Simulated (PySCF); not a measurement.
Gas-phase reaction: 3 InCH3 + 2 C3H7 (n-propyl) + 4 H ⇌ 3 In(CH3)3

Computed with PySCF and rigid-rotor harmonic-oscillator thermochemistry at 1 bar. † marks an energy on the PBE0/def2-TZVP geometry and frequencies; other levels use their own. MP2 freezes the core. Open shells (unrestricted): C3H7 (n-propyl) (multiplicity 2), H (multiplicity 2); the rest are closed-shell singlets. B3LYP is the form with VWN-RPA correlation. In: scalar-relativistic def2 core potential, no spin-orbit coupling. No R ln 2 is added for the mirror-image form of C3H7 (n-propyl). Methyl groups turn as free rotors in In(CH3)3. InCH3: computed as isolated molecules; such fragments, hydroxides, amides, oligomers or adducts are transient or little studied in the gas. MP2 isn't extrapolated to the basis-set limit; its ΔH°(298 K) is -1226.4 kJ in def2-SVP and -1319.6 kJ in def2-TZVPP. The harmonic model lacks anharmonicity and excited electronic states, which grow with temperature; levels with a mode under 35 cm⁻¹ are left out. Internal rotation in C3H7 (n-propyl) is treated as a harmonic vibration of one conformer, which makes the entropy rough. Soft modes under 120 cm⁻¹ make the harmonic entropy rough for In(CH3)3.

ΔH° and ΔS° at 298 K: B3LYP/def2-TZVP† -1218 kJ, -700 J/K; HF/def2-TZVP† -899 kJ, -700 J/K; MP2/def2-TZVPP† -1320 kJ, -700 J/K; PBE/def2-SVP -1191 kJ, -694 J/K; PBE/def2-TZVP† -1234 kJ, -700 J/K.

Problem. With the heat capacities included, give log10 K (1 bar) at 500, 1200, 1600, 1800, 2000 K from B3LYP/def2-TZVP†, HF/def2-TZVP†, MP2/def2-TZVPP†, PBE/def2-SVP, PBE/def2-TZVP†.

Solution. 
```json
[
 {"T (K)": "500", "B3LYP/def2-TZVP†": "90.4", "HF/def2-TZVP†": "57.1", "MP2/def2-TZVPP†": "101.0", "PBE/def2-SVP": "87.9", "PBE/def2-TZVP†": "92.1"},
 {"T (K)": "1200", "B3LYP/def2-TZVP†": "15.4", "HF/def2-TZVP†": "1.5", "MP2/def2-TZVPP†": "19.8", "PBE/def2-SVP": "14.5", "PBE/def2-TZVP†": "16.1"},
 {"T (K)": "1600", "B3LYP/def2-TZVP†": "1.8", "HF/def2-TZVP†": "-8.6", "MP2/def2-TZVPP†": "5.2", "PBE/def2-SVP": "1.3", "PBE/def2-TZVP†": "2.4"},
 {"T (K)": "1800", "B3LYP/def2-TZVP†": "-2.7", "HF/def2-TZVP†": "-11.9", "MP2/def2-TZVPP†": "0.3", "PBE/def2-SVP": "-3.1", "PBE/def2-TZVP†": "-2.2"},
 {"T (K)": "2000", "B3LYP/def2-TZVP†": "-6.3", "HF/def2-TZVP†": "-14.6", "MP2/def2-TZVPP†": "-3.6", "PBE/def2-SVP": "-6.6", "PBE/def2-TZVP†": "-5.8"}
]
```
